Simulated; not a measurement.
# Mg on Ir(111): change of the work function

Aim: the work function of Ir(111) at several coverages of Mg (fcc site), and the dipole that each adsorbate carries.

Program: an electronic-structure code. Level of theory: plane-wave DFT, PBE, built-in PAW. Results are calculated unless marked as measured.

Most raw output is cut from this account.

## (1) The structure

The cell holds 4 atoms: 4 Ir. Cell: a = 2.715 Å, b = 2.715 Å, c = 24.651 Å, α = 90.0°, β = 90.0°, γ = 60.0°. Vacuum lies along c.

## (2) The clean slab

The bare slab comes first, as the zero from which every change is counted. The two lowest layers are held at bulk places and the upper ones relax. The dipole correction removes the false field that a one-sided slab makes across the periodic vacuum, so each face gets a flat vacuum level of its own.

The input, input.yaml:

```yaml
crystal:
  lattice:
    - [2.7152900398, 0.0, 0.0]
    - [1.3576450199, 2.3515101531, 0.0]
    - [0.0, 0.0, 24.6510751011]
  atoms:
    - { symbol: Ir, position: [0.0, 0.0, 0.3650956383] }
    - { symbol: Ir, position: [0.3333333333, 0.3333333333, 0.4550318794] }
    - { symbol: Ir, position: [0.6666666667, 0.6666666667, 0.5449681206] }
    - { symbol: Ir, position: [0.0, 0.0, 0.6349043617] }
kpoints:
  mp_grid: { grid: [12, 12, 1] }
hamiltonian:
  xc: pbe
scf:
  occupations: { method: fermi_dirac, width: 0.1 }
  convergence: { dr2_threshold: 1.0e-08 }
efield:
  axis: 3
  dipole_correction: true
  ramp_position: 0.97
  ramp_width: 0.06
relax:
  f_tol: 0.02
  max_steps: 60
  constraints: [{ sites: [0, 1] }]
output:
  write_potential: true
  write_density: true
  volumetric_format: npy
```

Started as:

```
$ dft run input.yaml --threads 4 --pin off --max-ram 16384MiB --backend cpu --events-out ev --progress --plain --runs-dir out
```

Wall time 10 s (4 threads of Arm Neoverse V1, shared host); peak memory 0.47 GiB.

The steps of the relaxation:

| step | energy less that of the first step (eV) | largest force component (eV/Å) |
| --- | --- | --- |
| 1 | 0.0000 | 0.1352 |
| 2 | 0.0012 | 0.2063 |
| 3 | -0.0009 | 0.0028 |

Relaxation step 2 was tried and not accepted.

The run keeps the 6 symmetry operations that it works with, so distortions that break them were not tested.

The atoms that moved most (Å):

| atom | dx | dy | dz | length |
| --- | --- | --- | --- | --- |
| Ir4 | 0.000 | 0.000 | -0.016 | 0.016 |

The relaxed structure:

```xyz
4
Lattice="2.7153 0.0000 0.0000 1.3576 2.3515 0.0000 0.0000 0.0000 24.6511" Properties=species:S:1:pos:R:3
Ir    0.0000    0.0000    9.0000
Ir    1.3576    0.7838   11.2170
Ir    2.7153    1.5677   13.4315
Ir    0.0000    0.0000   15.6353
```

Numbers from this step:

- energy at zero smearing: -47739.4651 eV
- work function, upper face: 5.486 eV
- dipole along the normal: 2.68e-4 e·Å

Running mean over 2.217 Å of the planar mean; the ramp of the sawtooth is left out. The electron's electrostatic potential energy less the Fermi level by z:

| z (Å) | electron's electrostatic potential energy less the Fermi level (eV) |
| --- | --- |
| 4 | 5.49 |
| 5 | 5.49 |
| 6 | 5.42 |
| 7 | 4.28 |
| 8 | -5.49 |
| 9 | -12.7 |
| 10 | -13.3 |
| 11 | -13.5 |
| 12 | -13.6 |
| 13 | -13.6 |
| 14 | -13.6 |
| 15 | -13.3 |
| 16 | -11.7 |
| 17 | -0.753 |
| 18 | 5.04 |
| 19 | 5.46 |
| 20 | 5.48 |
| 21 | 5.49 |

The relaxation took 3 steps and lowered the energy by 9.4e-4 eV; the largest force on the free atoms ends at 0.0028 eV/Å.

The work function of the upper face is 5.49 eV.

## (3) The covered slab, k-mesh 4×4×1, coverage 0.111 ML

System of this step: Mg/Ir(111). The cell holds 37 atoms: 36 Ir and 1 Mg. Cell: a = 8.146 Å, b = 8.146 Å, c = 27.081 Å, α = 90.0°, β = 90.0°, γ = 60.0°. Vacuum lies along c.

The clean slab as it ended is repeated in the plane and the adsorbate is set on one face; the cell's size fixes the coverage, and the k-mesh shrinks with it to keep the sampling density about even. Adsorbate and upper layers relax, since the dipole depends on the height.

The input, input.yaml:

```yaml
crystal:
  lattice:
    - [8.1458701194, 0.0, 0.0]
    - [4.0729350597, 7.0545304593, 0.0]
    - [0.0, 0.0, 27.0805029441]
  atoms:
    - { symbol: Ir, position: [0.0, 0.0, 0.3323424243] }
    - { symbol: Ir, position: [0.1111111111, 0.1111111111, 0.4142103659] }
    - { symbol: Ir, position: [0.2222222222, 0.2222222222, 0.4959830028] }
    - { symbol: Ir, position: [0.0, 0.0, 0.5773630908] }
    - { symbol: Ir, position: [0.0, 0.3333333333, 0.3323424243] }
    - { symbol: Ir, position: [0.1111111111, 0.4444444444, 0.4142103659] }
    - { symbol: Ir, position: [0.2222222222, 0.5555555556, 0.4959830028] }
    - { symbol: Ir, position: [0.0, 0.3333333333, 0.5773630908] }
[... 25 atom lines left out ...]
    - { symbol: Ir, position: [0.7777777778, 0.7777777778, 0.4142103659] }
    - { symbol: Ir, position: [0.8888888889, 0.8888888889, 0.4959830028] }
    - { symbol: Ir, position: [0.6666666667, 0.6666666667, 0.5773630908] }
    - { symbol: Mg, position: [0.1111111111, 0.1111111111, 0.6676575757] }
kpoints:
  mp_grid: { grid: [4, 4, 1] }
hamiltonian:
  xc: pbe
scf:
  occupations: { method: fermi_dirac, width: 0.1 }
  convergence: { dr2_threshold: 1.0e-08 }
efield:
  axis: 3
  dipole_correction: true
  ramp_position: 0.97
  ramp_width: 0.06
relax:
  f_tol: 0.02
  max_steps: 60
  constraints:
    - { sites: [0, 1, 4, 5, 8, 9, 12, 13, 16, 17, 20, 21, 24, 25, 28, 29, 32, 33] }
output:
  write_potential: true
  write_density: true
  volumetric_format: npy
```

It took 13 min on 4 threads; peak memory 9.7 GiB; 37 min of CPU time.

The steps of the relaxation:

| step | energy less that of the first step (eV) | largest force component (eV/Å) |
| --- | --- | --- |
| 1 | 0.0000 | 1.3889 |
| 2 | -0.2680 | 0.7312 |
| 3 | -0.2987 | 0.5809 |
| 4 | -0.3191 | 0.0219 |
| 5 | -0.3193 | 0.0053 |

The run keeps the 6 symmetry operations that it works with, so distortions that break them were not tested.

The atoms that moved most (Å):

| atom | dx | dy | dz | length |
| --- | --- | --- | --- | --- |
| Mg37 | 0.000 | 0.000 | -0.329 | 0.329 |
| Ir8 | 0.000 | 0.043 | 0.029 | 0.052 |
| Ir16 | 0.037 | -0.021 | 0.029 | 0.052 |
| Ir4 | -0.037 | -0.021 | 0.029 | 0.052 |
| Ir11 | 0.000 | 0.007 | 0.012 | 0.014 |
| Ir3 | -0.006 | -0.004 | 0.012 | 0.014 |
| Ir27 | 0.006 | -0.004 | 0.012 | 0.014 |
| Ir32 | -0.005 | 0.003 | 0.010 | 0.012 |

Final coordinates:

```xyz
37
Lattice="8.1459 0.0000 0.0000 4.0729 7.0545 0.0000 0.0000 0.0000 27.0805" Properties=species:S:1:pos:R:3
Ir    0.0000    0.0000    9.0000
Ir    1.3576    0.7838   11.2170
Ir    2.7089    1.5640   13.4432
Ir   -0.0370   -0.0214   15.6640
Ir    1.3576    2.3515    9.0000
Ir    2.7153    3.1353   11.2170
Ir    4.0746    3.9182   13.4385
Ir    1.3576    2.3943   15.6640
Ir    2.7153    4.7030    9.0000
Ir    4.0729    5.4869   11.2170
Ir    5.4306    6.2781   13.4432
Ir    2.7163    4.7024   15.6335
Ir    2.7153    0.0000    9.0000
Ir    4.0729    0.7838   11.2170
Ir    5.4306    1.5696   13.4385
Ir    2.7523   -0.0214   15.6640
Ir    4.0729    2.3515    9.0000
Ir    5.4306    3.1353   11.2170
Ir    6.7866    3.9182   13.4385
Ir    4.0779    2.3544   15.6456
Ir    5.4306    4.7030    9.0000
Ir    6.7882    5.4869   11.2170
Ir    8.1459    6.2707   13.4272
Ir    5.4306    4.6973   15.6456
Ir    5.4306    0.0000    9.0000
Ir    6.7882    0.7838   11.2170
Ir    8.1523    1.5640   13.4432
Ir    5.4306    0.0012   15.6335
Ir    6.7882    2.3515    9.0000
Ir    8.1459    3.1353   11.2170
Ir    9.5035    3.9192   13.4272
Ir    6.7833    2.3544   15.6456
Ir    8.1459    4.7030    9.0000
Ir    9.5035    5.4869   11.2170
Ir   10.8612    6.2707   13.4272
Ir    8.1449    4.7024   15.6335
Mg    1.3576    0.7838   17.7518
```

Numbers from this step:

```
energy at zero smearing        : -431579.8347 eV
work function, upper face      : 3.597 eV
work function, lower face      : 5.510 eV
dipole along the normal        : 0.6075 e·Å
step between the vacuum levels : -1.913 eV
```

Running mean over 2.217 Å of the planar mean; the ramp of the sawtooth is left out. Electron's electrostatic potential energy less the Fermi level against z:

| z (Å) | electron's electrostatic potential energy less the Fermi level (eV) |
| --- | --- |
| 3.5 | 5.51 |
| 4.0 | 5.51 |
| 4.5 | 5.51 |
| 5.0 | 5.50 |
| 5.5 | 5.49 |
| 6.0 | 5.43 |
| 6.5 | 5.20 |
| 7.0 | 4.27 |
| 7.5 | 0.804 |
| 8.0 | -5.50 |
| 8.5 | -10.8 |
| 9.0 | -12.7 |
| 9.5 | -13.1 |
| 10.0 | -13.3 |
| 10.5 | -13.4 |
| 11.0 | -13.5 |
| 11.5 | -13.6 |
| 12.0 | -13.5 |
| 12.5 | -13.5 |
| 13.0 | -13.6 |
| 13.5 | -13.5 |
| 14.0 | -13.5 |
| 14.5 | -13.4 |
| 15.0 | -13.3 |
| 15.5 | -13.0 |
| 16.0 | -11.9 |
| 16.5 | -8.00 |
| 17.0 | -2.22 |
| 17.5 | 1.76 |
| 18.0 | 2.74 |
| 18.5 | 2.93 |
| 19.0 | 3.23 |
| 19.5 | 3.47 |
| 20.0 | 3.55 |
| 20.5 | 3.58 |
| 21.0 | 3.59 |
| 21.5 | 3.60 |
| 22.0 | 3.60 |
| 22.5 | 3.60 |
| 23.0 | 3.60 |
| 23.5 | 3.60 |

The relaxation took 5 steps and lowered the energy by 0.32 eV; the largest force on the free atoms ends at 0.0053 eV/Å.

The covered face has 3.60 eV, -1.89 eV against the clean one; the bare back face has moved by +0.02 eV, a measure of how thin the slab is.

## (4) The covered slab, k-mesh 6×6×1, coverage 0.25 ML

System of this step: Mg/Ir(111). The cell holds 17 atoms: 16 Ir and 1 Mg. Cell: a = 5.431 Å, b = 5.431 Å, c = 27.081 Å, α = 90.0°, β = 90.0°, γ = 60.0°. Vacuum lies along c.

Another coverage, to see how the dipoles act on each other as their distance changes.

The input, input.yaml:

```yaml
crystal:
  lattice:
    - [5.4305800796, 0.0, 0.0]
    - [2.7152900398, 4.7030203062, 0.0]
    - [0.0, 0.0, 27.0805029441]
  atoms:
    - { symbol: Ir, position: [0.0, 0.0, 0.3323424243] }
    - { symbol: Ir, position: [0.1666666667, 0.1666666667, 0.4142103659] }
    - { symbol: Ir, position: [0.3333333333, 0.3333333333, 0.4959830028] }
    - { symbol: Ir, position: [0.0, 0.0, 0.5773630908] }
    - { symbol: Ir, position: [0.0, 0.5, 0.3323424243] }
    - { symbol: Ir, position: [0.1666666667, 0.6666666667, 0.4142103659] }
    - { symbol: Ir, position: [0.3333333333, 0.8333333333, 0.4959830028] }
    - { symbol: Ir, position: [0.0, 0.5, 0.5773630908] }
    - { symbol: Ir, position: [0.5, 0.0, 0.3323424243] }
    - { symbol: Ir, position: [0.6666666667, 0.1666666667, 0.4142103659] }
    - { symbol: Ir, position: [0.8333333333, 0.3333333333, 0.4959830028] }
    - { symbol: Ir, position: [0.5, 0.0, 0.5773630908] }
    - { symbol: Ir, position: [0.5, 0.5, 0.3323424243] }
    - { symbol: Ir, position: [0.6666666667, 0.6666666667, 0.4142103659] }
    - { symbol: Ir, position: [0.8333333333, 0.8333333333, 0.4959830028] }
    - { symbol: Ir, position: [0.5, 0.5, 0.5773630908] }
    - { symbol: Mg, position: [0.1666666667, 0.1666666667, 0.6676575757] }
kpoints:
  mp_grid: { grid: [6, 6, 1] }
hamiltonian:
  xc: pbe
scf:
  occupations: { method: fermi_dirac, width: 0.1 }
  convergence: { dr2_threshold: 1.0e-08 }
efield:
  axis: 3
  dipole_correction: true
  ramp_position: 0.97
  ramp_width: 0.06
relax:
  f_tol: 0.02
  max_steps: 60
  constraints: [{ sites: [0, 1, 4, 5, 8, 9, 12, 13] }]
output:
  dos: { projected: true, e_range: [-8, 4] }
  write_potential: true
  write_density: true
  volumetric_format: npy
  elf: true
```

The job ended after 2.6 min (4 threads; peak memory 2.8 GiB).

Relaxation path:

| step | energy less that of the first step (eV) | largest force component (eV/Å) |
| --- | --- | --- |
| 1 | 0.0000 | 1.2671 |
| 2 | -0.2302 | 0.5962 |
| 3 | -0.2541 | 0.4957 |
| 4 | -0.2681 | 0.1268 |
| 5 | -0.2703 | 0.0188 |

Forces are held to the 6 operations that the run works with; a distortion that breaks them can't arise in this run.

The atoms that moved most (Å):

| atom | dx | dy | dz | length |
| --- | --- | --- | --- | --- |
| Mg17 | 0.000 | 0.000 | -0.323 | 0.323 |
| Ir4 | -0.026 | -0.015 | 0.020 | 0.036 |
| Ir12 | 0.026 | -0.015 | 0.020 | 0.036 |
| Ir8 | 0.000 | 0.030 | 0.020 | 0.036 |
| Ir16 | 0.000 | 0.000 | 0.031 | 0.031 |
| Ir15 | 0.000 | 0.000 | -0.019 | 0.019 |
| Ir11 | -0.001 | 0.000 | 0.018 | 0.018 |
| Ir7 | 0.000 | -0.001 | 0.018 | 0.018 |

Final coordinates:

```xyz
17
Lattice="5.4306 0.0000 0.0000 2.7153 4.7030 0.0000 0.0000 0.0000 27.0805" Properties=species:S:1:pos:R:3
Ir    0.0000    0.0000    9.0000
Ir    1.3576    0.7838   11.2170
Ir    2.7158    1.5680   13.4490
Ir   -0.0263   -0.0152   15.6555
Ir    1.3576    2.3515    9.0000
Ir    2.7153    3.1353   11.2170
Ir    4.0729    3.9186   13.4490
Ir    1.3576    2.3819   15.6555
Ir    2.7153    0.0000    9.0000
Ir    4.0729    0.7838   11.2170
Ir    5.4301    1.5680   13.4490
Ir    2.7416   -0.0152   15.6555
Ir    4.0729    2.3515    9.0000
Ir    5.4306    3.1353   11.2170
Ir    6.7882    3.9192   13.4129
Ir    4.0729    2.3515   15.6662
Mg    1.3576    0.7838   17.7574
```

Numbers from this step:

* energy at zero smearing: -192882.3173 eV
* work function, upper face: 2.796 eV
* work function, lower face: 5.503 eV
* dipole along the normal: 0.3821 e·Å
* step between the vacuum levels: -2.707 eV

The density of states has structure finer than the step of the table below, so its rows give means over 0.25 eV, whole bins alone (the curve runs from -8 to 1.98 eV). Peaks (eV: height): -3.970: 38.7, -3.910: 40.5, -3.610: 38.1, -3.460: 44.4, -3.100: 42.5, -2.020: 45.0, -1.320: 44.3.

Density of states against energy, zero at the Fermi level; means over each step:

energy (eV), density of states (states/eV a cell) and a bar:
```
    -7.75        3.3 
    -7.50       10.4 #######
    -7.25       10.8 #######
    -7.00       13.1 ##########
    -6.75       14.8 ###########
    -6.50       18.9 ################
    -6.25       21.8 ##################
    -6.00       16.3 #############
    -5.75       11.9 #########
    -5.50       15.2 ############
    -5.25       15.9 #############
    -5.00       16.6 #############
    -4.75       19.6 ################
    -4.50       14.5 ###########
    -4.25       15.6 ############
    -4.00       25.8 ######################
    -3.75       21.3 ##################
    -3.50       33.4 ##############################
    -3.25       27.5 ########################
    -3.00       28.6 #########################
    -2.75       19.4 ################
    -2.50       12.9 ##########
    -2.25       17.2 ##############
    -2.00       26.4 #######################
    -1.75       13.6 ##########
    -1.50       13.7 ##########
    -1.25       21.9 ##################
    -1.00       23.7 ####################
    -0.75       21.4 ##################
    -0.50       18.8 ###############
    -0.25       15.1 ############
     0.00       18.0 ###############
     0.25       23.9 #####################
     0.50       22.2 ###################
     0.75       21.8 ##################
     1.00       19.2 ################
     1.25       14.2 ###########
     1.50        4.8 #
     1.75        6.1 ###
```

Projected DOS per atom over height of the atomic layer and energy from the Fermi level. Layers: Ir4 Ir4 Ir4 Ir4 Mg from below.

Ten even steps from '0' (0.02 states/eV) to '9' (2.21 states/eV), each cell a mean:
```
10010
32230
46642
66552
53352
64461
74470
53340
64450
53351
73461
96791
66671
45550
35540
34440
44440
35430
46640
25520
14410
01100
```
Columns: height of the atomic layer (Å) from 9 to 17.8; rows upwards: energy from the Fermi level (eV) from -7.96 to 1.95.

Valence density in the ca plane at fractional y = 0.167, with atoms of Ir and Mg within 0.2 Å of it. It is the smooth field of the valence electrons, not physical close to the nuclei.

Ten steps, logarithmic in the rise over the least value, from '0' (0 e/Å³) to '9' (25 e/Å³), each cell a mean:
```
44421122211234422234421100000000000000000000
34321122211234422234321000000000000000000000
23222245432223221223221000000000000000000000
12112467642112111112110000000000000000000000
11112577752111111111110000000000000000000000
22212467642122211122210000000000000000000000
33322244422223321223321000000000000000000000
44421122211234422234421000000000000000000000
34321122211234422234321100000000000000000000
23222245432223221122221112100000000000000000
12112467642112111111111268510000000000000000
11112577752111111111111389720000000000000000
22212467642122211112211267510000000000000000
33322244422223321223321111100000000000000000
```
Columns run along c (16.0 Å, from fractional 0.32 to 0.91 of the cell), rows up along a (5.4 Å). Atoms in or near the plane, at fractional coordinates: Ir at (0.41, 0.17), Ir at (0.41, 0.67), Mg at (0.66, 0.17).

ELF in the ca plane at fractional y = 0.167, with atoms of Ir and Mg within 0.2 Å of it. It is the smooth field of the valence electrons, not physical close to the nuclei.

Values, 8 rows by 16 columns, each cell a mean:
```
0.42 0.29 0.30 0.29 0.38 0.34 0.34 0.39 0.37 0.33 0.55 0.38 0.08 0.01 0.00 0.00
0.31 0.29 0.48 0.36 0.31 0.28 0.27 0.31 0.28 0.23 0.15 0.05 0.01 0.00 0.00 0.00
0.32 0.31 0.56 0.46 0.30 0.23 0.23 0.35 0.23 0.08 0.02 0.01 0.00 0.00 0.00 0.00
0.31 0.30 0.50 0.37 0.30 0.27 0.27 0.32 0.28 0.21 0.13 0.04 0.01 0.00 0.00 0.00
0.42 0.29 0.30 0.29 0.38 0.34 0.34 0.39 0.37 0.34 0.54 0.36 0.08 0.01 0.00 0.00
0.31 0.29 0.48 0.37 0.31 0.28 0.27 0.32 0.23 0.19 0.52 0.71 0.26 0.02 0.00 0.00
0.32 0.31 0.56 0.45 0.30 0.23 0.22 0.36 0.25 0.32 0.41 0.81 0.37 0.04 0.00 0.00
0.31 0.30 0.50 0.37 0.30 0.27 0.26 0.32 0.23 0.20 0.51 0.73 0.27 0.03 0.00 0.00
```
Columns run along c (16.0 Å, from fractional 0.32 to 0.91 of the cell), rows up along a (5.4 Å). Atoms in or near the plane, at fractional coordinates: Ir at (0.41, 0.17), Ir at (0.41, 0.67), Mg at (0.66, 0.17).

Electrostatic potential energy in the ca plane at fractional y = 0.167, with atoms of Ir and Mg within 0.2 Å of it. With pseudopotentials it is smooth inside the atoms' cores, unlike the true potential.

Ten even steps from '0' (-52 eV) to '9' (10 eV), each cell a mean:
```
54589988899854578864579999999999999999999999
54589988899854578864589999999999999999999999
77788743478876789987789999999999999999999999
98998400048998999999999999999999999999999999
99997300027999999999999999999999999999999999
88898400048988899998899999999999999999999999
76788754578876789876789999999999999999999999
54589988899854578864579999999999999999999999
54589988899854578864589998899999999999999999
77788743478876789987889876789999999999999999
98998400048998999999998620378999999999999999
99997300027999999999998500168999999999999999
88898400048988899998998721378999999999999999
76788754578876789876789877789999999999999999
```
Columns run along c (16.0 Å, from fractional 0.32 to 0.91 of the cell; values clipped at the 3rd and 97th percentile), rows up along a (5.4 Å). Atoms in or near the plane, at fractional coordinates: Ir at (0.41, 0.17), Ir at (0.41, 0.67), Mg at (0.66, 0.17).

The relaxation took 5 steps and lowered the energy by 0.27 eV; the largest force on the free atoms ends at 0.019 eV/Å.

By hand: a sheet of dipoles makes a step −p/(ε₀A) in the electron's potential. With e/ε₀ = 180.95 V·Å, p = 0.3821 e·Å and A = 25.54 Å², that is −180.95 × (0.3821) / 25.54 = -2.707 eV, and the two vacuum levels of the run differ by -2.707 eV.

The covered face has 2.80 eV, -2.69 eV against the clean one; the bare back face has moved by +0.01 eV, a measure of how thin the slab is.

[end of part 1 of 2]

[Logs are printed without paths, hosts, clocks, repeated set-up lines and the standing remarks that a program may print on its own settings, such as how far it seeks lower states.]

[Hosts, paths, dates, database ids (printed as entryN), source tags and the programs' standing remarks are cut or masked in the printed files.]

[Maps of the electrostatic potential energy from the program leave out the sawtooth potential of an applied field or a dipole correction, so their vacuum need not be flat; planar profiles and work functions include it.]

[The density of states shown here was stored with 400 of the rows of the run's finer table, so its peaks can read low, often by over a quarter, or be missed, and its means over a window can be off by a tenth or more.]
